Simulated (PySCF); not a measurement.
Stepwise substitution at one centre (Si F-Cl). All species are isolated molecules in the gas phase. Strings in code marks are SMILES.

The HOMO–LUMO gap from two functionals at the same geometries (PBE0-D3(BJ)/def2-TZVP), both in PySCF: PBE-D3(BJ)/def2-TZVP and ωB97X-D3(BJ)/def2-TZVP. 

```json
[
 {"species": "0 of 4 F replaced by Cl (`F[Si](F)(F)F`)", "PBE-D3(BJ)/def2-TZVP (eV)": "10.06", "ωB97X-D3(BJ)/def2-TZVP (eV)": "18.06"},
 {"species": "1 of 4 F replaced by Cl", "PBE-D3(BJ)/def2-TZVP (eV)": "8.24", "ωB97X-D3(BJ)/def2-TZVP (eV)": "15.61"},
 {"species": "2 of 4 F replaced by Cl (`F[Si](F)(Cl)Cl`)", "PBE-D3(BJ)/def2-TZVP (eV)": "7.50", "ωB97X-D3(BJ)/def2-TZVP (eV)": "14.81"},
 {"species": "3 of 4 F replaced by Cl", "PBE-D3(BJ)/def2-TZVP (eV)": "6.89", "ωB97X-D3(BJ)/def2-TZVP (eV)": "14.13"},
 {"species": "4 of 4 F replaced by Cl", "PBE-D3(BJ)/def2-TZVP (eV)": "6.52", "ωB97X-D3(BJ)/def2-TZVP (eV)": "13.74"}
]
```

Over these rows, drawn at random from the members with no instability flagged (it was tested for open shells, ions and some series alone), PBE minus ωB97X-D3(BJ): mean -7.43 eV, from -8.00 eV to -7.22 eV.
